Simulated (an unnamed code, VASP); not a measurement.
**KBaLaWO6: VASP beside the unnamed code**

Aim: how closely do two programs agree when they are given the same cell, functional and k mesh? The cell is taken from a series of runs on this material, whose earlier steps may have relaxed, scaled, displaced or heated it; both programs get it as it stands.

Program: the unnamed code. Level of theory: plane waves, with VASP 6.6.1 beside it; PBE, DFT+U. Results are calculated unless marked as measured.

### 1. The starting structure

Symmetry: F-43m, No. 216, cubic system. The conventional cell has a = 8.689 Å, b = 8.689 Å, c = 8.689 Å, α = 90.00°, β = 90.00°, γ = 90.00°. Nearest to K lie 12 O at 3.08 Å. Nearest to Ba lie 12 O at 3.08 Å. Nearest to La lie 6 O at 2.39 Å. Nearest to W lie 6 O at 1.96 Å. O has 1 W at 1.96 Å and 1 La at 2.39 Å and 2 K at 3.08 Å and 2 Ba at 3.08 Å nearest. Farther neighbours and most contacts between anions are not listed.

Structure file:

```
K Ba La W O
1.0
     0.00000    4.34455    4.34455
     4.34455    0.00000    4.34455
     4.34455    4.34455    0.00000
K Ba La W O
1 1 1 1 6
Direct
  0.25000 0.25000 0.25000
  0.75000 0.75000 0.75000
  0.00000 0.00000 0.00000
  0.50000 0.50000 0.50000
  0.72549 0.27451 0.27451
  0.27451 0.72549 0.72549
  0.72549 0.72549 0.27451
  0.27451 0.27451 0.72549
  0.27451 0.72549 0.27451
  0.72549 0.27451 0.72549
```

### 2. VASP: G0W0 gap, PBE, DFT+U

Quasiparticle shifts depend on high empty states and on the cores, so they are the hardest test of two PAW sets.

Lines of VASP's logs that name or quote its potential files are left out.

The run reads the wave functions of an earlier VASP run, which isn't shown here.

The input, INCAR:

```
SYSTEM = KBaLaWO6
PREC = Accurate
ENCUT = 440
ISMEAR = 0
SIGMA = 0.01
LREAL = .FALSE.
GGA = PE
NBANDS = 724
LASPH = .TRUE.
LMAXMIX = 6
ALGO = EVGW0
NELMGW = 1
ENCUTGW = 150
NOMEGA = 64
PRECFOCK = Fast
NBANDSGW = 48
LWAVE = .FALSE.
LCHARG = .FALSE.
```

The input, POSCAR:

```
KBaLaWO6
1.0
    0.0000000000      4.3445468900      4.3445468900
    4.3445468900      0.0000000000      4.3445468900
    4.3445468900      4.3445468900      0.0000000000
K Ba La W O
1 1 1 1 6
Direct
    0.2500000000      0.2500000000      0.2500000000
    0.7500000000      0.7500000000      0.7500000000
    0.0000000000      0.0000000000      0.0000000000
    0.5000000000      0.5000000000      0.5000000000
    0.7254858600      0.2745141400      0.2745141400
    0.2745141400      0.7254858600      0.7254858600
    0.7254858600      0.7254858600      0.2745141400
    0.2745141400      0.2745141400      0.7254858600
    0.2745141400      0.7254858600      0.2745141400
    0.7254858600      0.2745141400      0.7254858600
```

The input, KPOINTS:

```
Automatic mesh
0
Gamma
2 2 2
0 0 0
```

Potentials, in the order of the species: K_sv_GW, Ba_sv_GW, La_GW, W_sv_GW and O_GW (PBE family, release 64).

Launch:

```
> export OMP_NUM_THREADS=4
> mpirun -np 1 vasp_std
```

Numbers of over 12 decimals in the logs are rounded to 6 here.

The program printed:

```text
[banner, memory and clock lines left out]
running    1 mpi-ranks, on    1 nodes
 distrk:  each k-point on    1 cores,    1 groups
 distr:  one band on    1 cores,    1 groups
 Offloading initialized ...    1 GPUs detected
 POSCAR found type information on POSCAR K BaLaW O
 POSCAR found :  5 types and      10 ions
|                                                                             |
|           W    W    AA    RRRRR   N    N  II  N    N   GGGG   !!!           |
|           W    W   A  A   R    R  NN   N  II  NN   N  G    G  !!!           |
|           W    W  A    A  R    R  N N  N  II  N N  N  G       !!!           |
|           W WW W  AAAAAA  RRRRR   N  N N  II  N  N N  G  GGG   !            |
|           WW  WW  A    A  R   R   N   NN  II  N   NN  G    G                |
|           W    W  A    A  R    R  N    N  II  N    N   GGGG   !!!           |
|                                                                             |
|     The default for ENCUTGWSOFT is different in this version of VASP.       |
|     please manually set ENCUTGWSOFT =150 in the INCAR file.                 |
|                                                                             |

 LDA part: xc-table for (Slater+PW92), standard interpolation
 found WAVECAR, reading the header
 POSCAR, INCAR and KPOINTS ok, starting setup
 FFT: planning ... GRIDC
 FFT: planning ... GRID_SOFT
 FFT: planning ... GRID
 reading WAVECAR
 the WAVECAR file was read successfully
 initial charge from wavefunction

 The Fermi energy was updated, please check that it is located mid-gap
 values below the HOMO (VB) or above the LUMO (CB) will cause erroneous energies
 E-fermi :   5.4654

 calculate exact exchange contribution
 the WAVEDER file was read successfully
energies w=
    0.000    0.000    1.079    0.000    2.155    0.000    3.226    0.000
    4.291    0.000    5.347    0.000    6.393    0.000    7.427    0.000
    8.448    0.000    9.457    0.000   10.451    0.000   11.433    0.000
   12.401    0.000   13.356    0.000   14.299    0.000   15.231    0.000
   16.153    0.000   17.067    0.000   17.973    0.000   18.874    0.000
   19.771    0.000   20.665    0.000   21.559    0.000   22.455    0.000
   23.354    0.000   24.259    0.000   25.171    0.000   26.095    0.000
   27.031    0.000   27.984    0.000   28.955    0.000   29.949    0.000
   30.968    0.000   32.017    0.000   33.101    0.000   34.223    0.000
   35.390    0.000   36.608    0.000   37.882    0.000   39.222    0.000
   40.637    0.000   42.136    0.000   43.732    0.000   45.439    0.000
   47.273    0.000   49.254    0.000   51.407    0.000   53.758    0.000
   56.343    0.000   59.204    0.000   62.393    0.000   65.977    0.000
   70.039    0.000   74.688    0.000   80.067    0.000   86.368    0.000
   93.852    0.000  102.891    0.000  114.025    0.000  128.071    0.000
  146.330    0.000  171.006    0.000  206.149    0.000  260.111    0.000
 responsefunction array rank=     701
 LDA part: xc-table for (Slater+PW92), standard interpolation

 allocating  64 responsefunctions rank=   701
 shmem allocating  64 responsefunctions rank=   701
 response function shared by NCSHMEM nodes    1
 Doing            64  frequencies on each core in blocks of            64
NQ=   1    0.0000    0.0000    0.0000,
|.........|.........|.........|.........|.........|.........|.........|.........
 performed        646000 updates of chi_q(r,r)
 total number of BLAS operations       2540.63 Gflops
NQ=   2    0.5000    0.0000    0.0000,
|.........|.........|.........|.........|.........|.........|.........|.........
 performed       1639000 updates of chi_q(r,r)
 total number of BLAS operations       6436.29 Gflops
NQ=   3    0.5000    0.5000    0.0000,
|.........|.........|.........|.........|.........|.........|.........|.........
 performed       2563000 updates of chi_q(r,r)
 total number of BLAS operations       9977.16 Gflops
 resolving degeneracies of screened two electron integrals

 calculate QP shifts <psi_nk| G(iteration)W_0 |psi_nk>: iteration 1
 entering main loop
```

OUTCAR, selected parts (step 2):

```text
ion  position               nearest neighbor table
   1  0.250  0.250  0.250-
   2  0.750  0.750  0.750-
   3  0.000  0.000  0.000-   5 2.39   6 2.39   7 2.39   8 2.39   9 2.39  10 2.39
   4  0.500  0.500  0.500-   5 1.96   6 1.96   7 1.96   8 1.96   9 1.96  10 1.96
   5  0.725  0.275  0.275-   4 1.96   3 2.39
   6  0.275  0.725  0.725-   4 1.96   3 2.39
   7  0.725  0.725  0.275-   4 1.96   3 2.39
   8  0.275  0.275  0.725-   4 1.96   3 2.39
   9  0.275  0.725  0.275-   4 1.96   3 2.39
  10  0.725  0.275  0.725-   4 1.96   3 2.39

  LATTYP: Found a face centered cubic cell.
 ALAT       =     8.6890937800

 Subroutine GETGRP returns: Found 24 space group operations
 (whereof 24 operations were pure point group operations)

The static configuration has the point symmetry T_d .

 Found      3 irreducible k-points:

   k-points           NKPTS =      3   k-points in BZ     NKDIM =      8   number of bands    NBANDS=    724

   dimension x,y,z NGX =    42 NGY =   42 NGZ =   42
   dimension x,y,z NGXF=    84 NGYF=   84 NGZF=   84

   ENCUT  =  440.0 eV  32.34 Ry    5.69 a.u.  10.51 10.51 10.51*2*pi/ulx,y,z

   NELECT =      80.0000    total number of electrons

  energy-cutoff  :      440.00
  volume of cell :      164.01
      direct lattice vectors                 reciprocal lattice vectors
     0.000000000  4.344546890  4.344546890    -0.115086800  0.115086800  0.115086800
     4.344546890  0.000000000  4.344546890     0.115086800 -0.115086800  0.115086800
     4.344546890  4.344546890  0.000000000     0.115086800  0.115086800 -0.115086800

 k-points in reciprocal lattice and weights: Automatic mesh
   0.00000000  0.00000000  0.00000000       0.125
   0.50000000  0.00000000  0.00000000       0.500
   0.50000000  0.50000000  0.00000000       0.375

 E-fermi :   5.4654

 QP shifts <psi_nk| G(iteration)W_0 |psi_nk>: iteration 1
 for sc-GW calculations column KS-energies equals QP-energies in previous step
 and V_xc(KS)=  KS-energies - (<T + V_ion + V_H > + <T+V_H+V_ion>^1  + <V_x>^1)
 k-point   1 :       0.0000    0.0000    0.0000
  band No.  KS-energies  QP-energies   sigma(KS)   V_xc(KS)     V^pw_x(r,r')   Z            occupation Imag(sigma)
    ...
     37       3.6331       3.0612     -20.3548     -19.5796     -24.4647       0.7378       2.0000       0.3496
     38       4.2018       3.6125     -20.1845     -19.3705     -24.5242       0.7239       2.0000       0.3702
     39       4.2018       3.6125     -20.1845     -19.3705     -24.5242       0.7239       2.0000       0.3702
     40       4.2018       3.6125     -20.1845     -19.3705     -24.5242       0.7239       2.0000       0.3702
     41       6.8684       7.5114     -13.5466     -14.3693      -9.4787       0.7815       0.0000      -0.2572
     42       6.8684       7.5114     -13.5466     -14.3693      -9.4787       0.7815       0.0000      -0.2572
     43       6.8684       7.5114     -13.5466     -14.3693      -9.4787       0.7815       0.0000      -0.2572
     44       9.2007       9.7366      -9.0620      -9.7166      -5.0276       0.8186       0.0000      -0.2473
    ...

 k-point   2 :       0.5000    0.0000    0.0000
  band No.  KS-energies  QP-energies   sigma(KS)   V_xc(KS)     V^pw_x(r,r')   Z            occupation Imag(sigma)
    ...
     37       3.4428       2.7975     -19.4335     -18.5395     -23.7157       0.7219       2.0000       0.4040
     38       3.8443       3.2123     -19.4605     -18.5892     -23.6947       0.7253       2.0000       0.3797
     39       3.8443       3.2123     -19.4605     -18.5892     -23.6947       0.7253       2.0000       0.3797
     40       3.9152       3.3006     -19.6830     -18.8340     -24.0018       0.7239       2.0000       0.3839
     41       7.5723       8.4826     -14.8949     -16.0821     -10.5551       0.7668       0.0000      -0.2969
     42       7.5953       8.5948     -14.7854     -16.0950     -10.4742       0.7632       0.0000      -0.2949
     43       7.5953       8.5948     -14.7854     -16.0950     -10.4742       0.7632       0.0000      -0.2949
     44       9.3087      13.0213      -9.9381     -15.1166      -2.6343       0.7169       0.0000      -0.5147
    ...

 k-point   3 :       0.5000    0.5000    0.0000
  band No.  KS-energies  QP-energies   sigma(KS)   V_xc(KS)     V^pw_x(r,r')   Z            occupation Imag(sigma)
    ...
     37       3.6149       2.9577     -20.1491     -19.2661     -24.1515       0.7443       2.0000       0.3365
     38       3.6925       3.0819     -20.3174     -19.4936     -24.3796       0.7413       2.0000       0.3424
     39       3.6925       3.0819     -20.3174     -19.4936     -24.3796       0.7413       2.0000       0.3424
     40       4.1724       3.5781     -20.1026     -19.2816     -24.4206       0.7240       2.0000       0.3701
     41       6.7289       7.3515     -13.3076     -14.1021      -9.0602       0.7837       0.0000      -0.2642
     42       8.0908       8.9806     -16.5467     -17.7311     -12.4071       0.7513       0.0000      -0.3135
     43       8.0908       8.9806     -16.5467     -17.7311     -12.4071       0.7513       0.0000      -0.3135
     44       9.2907      12.9380      -9.9533     -14.9716      -2.7604       0.7268       0.0000      -0.5047
    ...
```

[end of part 1 of 2]

[Lines on the potential files, build, host, timing and source positions are cut from VASP's logs without a mark.]

[Logs are printed without paths, hosts, clocks, repeated set-up lines and the standing remarks that a program may print on its own settings, such as how far it seeks lower states.]

[Hosts, paths, dates, database ids (printed as entryN), source tags and the programs' standing remarks are cut or masked in the printed files.]

[VASP runs that did not converge can be left out without a line of their own.]
